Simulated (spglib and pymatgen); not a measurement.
Simulated powder pattern, Cu Kα, λ = 1.54184 Å (kinematic, ideal powder, no thermal factors, no anomalous dispersion; the 14 strongest lines at most, above 1 %, up to 2θ = 90°):

| 2θ (°) | I/Imax (%) |
|---|---|
| 24.55 | 49 |
| 24.91 | 52 |
| 30.58 | 47 |
| 32.06 | 21 |
| 33.70 | 64 |
| 38.19 | 21 |
| 38.22 | 100 |
| 38.43 | 18 |
| 45.56 | 21 |
| 46.39 | 23 |
| 55.87 | 14 |
| 56.59 | 16 |
| 62.54 | 21 |
| 67.06 | 13 |

Problem. Pick the candidate that matches the pattern.
A) NdAsS, Pnma (No. 62), a = 17.5407 Å, b = 3.9143 Å, c = 3.9819 Å, α = β = γ = 90.00°
B) Nd2SO2, P-3m1 (No. 164), a = b = 3.9687 Å, c = 6.8277 Å, α = β = 90.00°, γ = 120.00°
C) KNdS2, R-3m, hexagonal axes (No. 166), a = b = 4.1893 Å, c = 21.9896 Å, α = β = 90.00°, γ = 120.00°
D) NdTlS2, R-3m, hexagonal axes (No. 166), a = b = 4.1723 Å, c = 22.4317 Å, α = β = 90.00°, γ = 120.00°

Solution. A, NdAsS, Pnma (No. 62), a = 17.5407 Å, b = 3.9143 Å, c = 3.9819 Å, α = β = γ = 90.00°

Other candidates: Nd2SO2, DFT-relaxed, Materials Project mp-3211; KNdS2, DFT-relaxed, Materials Project mp-1006885; NdTlS2, DFT-relaxed, Materials Project mp-3664.

Structure: Materials Project mp-1101764, relaxed with DFT. Analysis: spglib and pymatgen, 0.01 Å.
